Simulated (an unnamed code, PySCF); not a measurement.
Potential energy curve for SMILES O[SiH3]. The O2–H6 bond (O2 also carries Si; H6 carries nothing else) is stretched with both fragments frozen at the PBE0/def2-TZVP optimised geometry.

Levels: UKS-B3LYP/LANL2DZ = unrestricted B3LYP/LANL2DZ, with its core potentials past Ne (PySCF); MRCISD+Q = FIC MRCISD+Q on CASSCF(2,2)/cc-pVTZ, frozen core (unnamed code).

Energies relative to the lowest point of each curve near equilibrium, in kcal/mol:

```json
[
 {"R / Å": "0.77", "UKS-B3LYP/LANL2DZ": "40.2"},
 {"R / Å": "0.81", "UKS-B3LYP/LANL2DZ": "23.3"},
 {"R / Å": "0.86", "UKS-B3LYP/LANL2DZ": "9.9"},
 {"R / Å": "0.91", "UKS-B3LYP/LANL2DZ": "2.7"},
 {"R / Å": "0.92", "UKS-B3LYP/LANL2DZ": "1.9"},
 {"R / Å": "1.01", "UKS-B3LYP/LANL2DZ": "0.7"},
 {"R / Å": "1.10", "UKS-B3LYP/LANL2DZ": "7.0"},
 {"R / Å": "1.30", "UKS-B3LYP/LANL2DZ": "31.7"},
 {"R / Å": "1.42", "UKS-B3LYP/LANL2DZ": "48.1"},
 {"R / Å": "1.73", "UKS-B3LYP/LANL2DZ": "85.3"},
 {"R / Å": "1.91", "UKS-B3LYP/LANL2DZ": "97.9"},
 {"R / Å": "3.35", "UKS-B3LYP/LANL2DZ": "115.6"}
]
```

### Question
Predict the corresponding MRCISD+Q column.

### Answer
0.77: 34.5; 0.81: 19.1; 0.86: 7.3; 0.91: 1.5; 0.92: 0.9; 1.01: 1.6; 1.10: 9.5; 1.30: 36.7; 1.42: 53.9; 1.73: 90.0; 1.91: 103.5; 3.35: 123.1 (kcal/mol).

The unrestricted determinant behind UKS-B3LYP/LANL2DZ is spin-contaminated at 1.73 to 3.35 Å (<S²> up to 1.0, against 0.00 for a pure singlet).
